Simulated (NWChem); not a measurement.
System: C2H10BN; SMILES of its parts CBC.N

Here is an NWChem input.

```
start job
memory heap 200 mb stack 900 mb global 1100 mb
geometry units angstroms noautosym nocenter noautoz
  B     -0.114831     0.000203    -0.447283
  H      0.016964     0.000073    -1.675410
  C     -0.774947    -1.363199     0.116169
  H     -0.825444    -1.400249     1.221826
  H     -0.262952    -2.283989    -0.220092
  H     -1.815418    -1.448268    -0.239175
  C     -0.771562     1.365213     0.116228
  H     -0.821913     1.402363     1.221890
  H     -1.811842     1.452845    -0.239057
  H     -0.257321     2.284747    -0.220039
  N      1.456467    -0.001759     0.082813
  H      1.955028     0.824214    -0.250042
  H      1.952881    -0.829101    -0.249853
  H      1.494316    -0.001693     1.104321
end
basis spherical
  B library sto-3g
  H library sto-3g
  C library sto-3g
  N library sto-3g
end
dft
  xc hfexch
  iterations 150
end
property
  shielding 9 1 2 3 4 5 6 11 12 14
end
task dft property
```

STO-3G and 3-21G are far too small for this property and stand as cheap habits. The geometry was optimised at PBE0/def2-SVP. No frequency run checked for a minimum.

GIAO values for the isolated, static molecule; σ is the absolute isotropic shielding, δ = σ(reference) − σ with the isolated reference molecule computed at the same levels (11B: boron trifluoride, 13C: tetramethylsilane, 1H: tetramethylsilane, 15N: ammonia).

Atoms are numbered as in the input.

Task: What results follow from this input? (Hartree-Fock/STO-3G, GIAO.) Quantities: δ B1 (ppm); δ H2 (ppm); δ C3 (ppm); δ H4 (rotor mean) (ppm); δ N11 (ppm); δ H12 (rotor mean) (ppm).

Result: 
```yaml
"δ B1 (ppm)": -12.2
"δ H2 (ppm)": 1.55
"δ C3 (ppm)": 10.1
"δ H4 (rotor mean) (ppm)": -0.23
"δ N11 (ppm)": 9.7
"δ H12 (rotor mean) (ppm)": 2.74
```
